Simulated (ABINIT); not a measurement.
Planning a run of ABINIT 10.8.3 on Selenium (P3_121, 3 atoms a cell). The input:

```
acell 3*1.0 Angstrom
rprim 
  4.366199999998 0.000000000000 0.000000000000
  -2.183099999999 3.781240118002 0.000000000000
  0.000000000000 0.000000000000 4.953600000000
ntypat 1
znucl 34
natom 3
typat 1 1 1
xred 
  0.225400000000 0.000000000000 0.333333333333
  0.000000000000 0.225400000000 0.666666666667
  0.774600000000 0.774600000000 -0.000000000000
pp_dirpath "pseudos"
pseudos "Se.upf"
ecut 48
ngkpt 3 3 2
nshiftk 1
shiftk 0 0 0
kptopt 1
chksymbreak 0
istwfk *1
occopt 1
irdwfk 1
optdriver 3
nband 135
ecuteps 4.8
inclvkb 2
awtr 1
symchi 1
irdqps 1
gwcalctyp 10
nqptdm 5
qptdm 
  0.3333333333 0.0000000000 0.0000000000
  0.3333333333 0.3333333333 0.0000000000
  0.0000000000 0.0000000000 0.5000000000
  0.3333333333 0.0000000000 0.5000000000
  0.3333333333 0.3333333333 0.5000000000
indata_prefix "in"
outdata_prefix "out"
tmpdata_prefix "tmp"
```

```sh
OMP_NUM_THREADS=1 mpirun -n 4 abinit run.abi > log; mrgscr < mrgscr.stdin
```

Estimate wall time and host memory on 4 MPI ranks of Arm Neoverse V1, shared host.

It took 61 s; on shared hardware allow 31 s to 2 min. Peak host memory was 1.5 GiB.

[Paths, hosts, dates, memory and timing lines, banners, echoed tables and standing remarks are left out of the program output.]

[Logs are printed without paths, hosts, clocks, repeated set-up lines and the standing remarks that a program may print on its own settings, such as how far it seeks lower states.]

[Runs of the session that timed out or met a known fault of the program may be left out.]

[Hosts, paths, dates, database ids (printed as entryN), source tags and the programs' standing remarks are cut or masked in the printed files.]

[G0W0 gaps are taken among the corrected bands and points alone; a level outside them can change the order at an edge.]

[Where the unnamed code stands beside ABINIT at settings called matched, ABINIT's density can come from a denser mesh and the files from another edition; pairs whose starting gaps differed by over 0.03 eV were left out, so agreement reads better than it is.]
